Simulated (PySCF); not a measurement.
Gas-phase reaction: 4 AlCl2 + 2 AlF3 → 6 AlClF + Cl2

Method: PySCF energies (xtb for GFN2) plus ideal-gas RRHO corrections (1 bar). Table values come from the NASA 1993 polynomials. After a fit of one offset per element over all species, the range-separated, M06-2X, PBE0/def2-QZVP and CCSD(T)/def2-TZVPP enthalpies, where run, lie to one side of the table for AlCl2 (+44 kJ/mol), AlClF (+54 kJ/mol): a fault of the table's entry, another state or a shared error of the levels is possible; this was not checked at source. † marks an energy on the PBE0/def2-TZVP geometry and frequencies; other levels use their own. Open shells (unrestricted): AlCl2 (multiplicity 2), AlClF (multiplicity 2); the rest are closed-shell singlets. GFN2 has no spin-polarisation term. For this reaction the table lies outside the span of B3LYP, CCSD(T), M06-2X, MP2, PBE0, r2SCAN, ωB97M-V, ωB97X-V in their largest bases here; which side is off was not settled. The table's entry may be an old estimate for AlCl2, AlF3, AlClF (not checked at source).

```csv
level,"ΔH°(298 K), kJ"
table,602.7
GFN2-xTB,___
HF/def2-TZVP†,___
PBE/def2-SVP,700.5
PBE0/def2-QZVP†,___
PBE0/def2-SVP†,___
r2SCAN/def2-TZVP†,715.8
ωB97M-V/def2-TZVP†,744.0
```

Problem. Some entries are withheld; supply them.

Solution. 
- GFN2-xTB, ΔH°(298 K), kJ: 565.3
- HF/def2-TZVP†, ΔH°(298 K), kJ: 682.2
- PBE0/def2-QZVP†, ΔH°(298 K), kJ: 699.8
- PBE0/def2-SVP†, ΔH°(298 K), kJ: 739.5
